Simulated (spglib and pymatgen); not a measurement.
## TiFeBiPbO6 structure problem

```
CELL_PARAMETERS angstrom
     -2.70821     2.72124     4.68227
      2.70821    -2.72124     4.68227
      2.70821     2.72124    -4.68227
ATOMIC_POSITIONS crystal
  Ti 0.71933 0.21933 0.50000
  Fe 0.23335 0.73335 0.50000
  Bi 0.52602 0.52602 0.00000
  Pb 0.99139 0.99139 0.00000
  O  0.42098 0.41990 0.50992
  O  0.90998 0.91106 0.49008
  O  0.42098 0.91106 0.00108
  O  0.90998 0.41990 0.99892
  O  0.90700 0.40700 0.50000
  O  0.43059 0.93059 0.50000
```

Convert this structure to an XYZ file.


```xyz
10
Lattice="-2.7082 2.7212 4.6823 2.7082 -2.7212 4.6823 2.7082 2.7212 -4.6823" Properties=species:S:1:pos:R:3 pbc="T T T"
Ti     0.0000     2.7212     2.0539
Fe     2.7082     0.0000     2.1852
Bi     0.0000     0.0000     4.9259
Pb     0.0000     0.0000     9.2839
O      1.3780     1.3906     1.5496
O      1.3302     1.3307     6.2319
O      1.3302    -1.3307     6.2319
O      1.3780     4.0519     1.5496
O      0.0000     2.7212     3.8114
O      2.7082     0.0000     4.0323
```

Structure: Materials Project mp-1216981, relaxed with DFT. (spglib and pymatgen; tolerance 0.01 Å.)
